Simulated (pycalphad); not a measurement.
Computed with pycalphad from the COST 507 light-alloy database (1999), at 1 atm. The database dates from 1999; later assessments differ in places, in temperatures and in the compounds included. Amounts are mole fractions of atoms. Diffusion is slow at the low end, where real alloys seldom reach equilibrium.

Task: Give the equilibrium state of Ti-0.69Ta (at.%) at 525 K.

Result: hcp, fraction 1.000, with 0.66 Ta at.%; bcc, fraction 0.000, with 93.6 Ta at.%.

Task: Give the equilibrium state of Ti-0.69Ta (at.%) at 1950 K.

Result: liquid, fraction 0.993, with 0.69 Ta at.%; bcc, fraction 0.007, with 1.1 Ta at.%.
